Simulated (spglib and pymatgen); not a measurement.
Film: NdPIr, I4₁md (No. 109), a = b = 4.1106 Å, c = 14.1623 Å, α = β = γ = 90.00°.

Substrate: SrTiO3, Pm-3m (No. 221), a = b = c = 3.9127 Å, α = β = γ = 90.00°; face (001).

Q: How well do low-index faces of NdPIr match SrTiO3 (001)? Give a small common cell within about 3 % in length and 1 % in angle.

A: This is not unique; one that fits is lattice matching after Zur and McGill, cells up to 250 Å², about 3 % in length and 1 % in angle, strain as put on the film; geometry alone, chemistry at the interface ignored.

```
film face  film meshes  substrate meshes  area (Å²)  side 1 (Å)  side 2 (Å)  angle (°)  strain 1 (%)  strain 2 (%)
---------  -----------  ----------------  ---------  ----------  ----------  ---------  ------------  ------------
(001)                8                 9      137.8       11.74       11.74       90.0          +1.0          +1.0
(100)             none                 –          –           –           –          –             –             –
(110)             none                 –          –           –           –          –             –             –
(101)                7                14      214.3        7.83       27.39       90.0          +2.2          -1.2
```

SrTiO3: Structure: Materials Project mp-5229, relaxed with DFT.

Structure: Materials Project mp-12922, relaxed with DFT. Worked out with spglib and pymatgen to 0.01 Å.
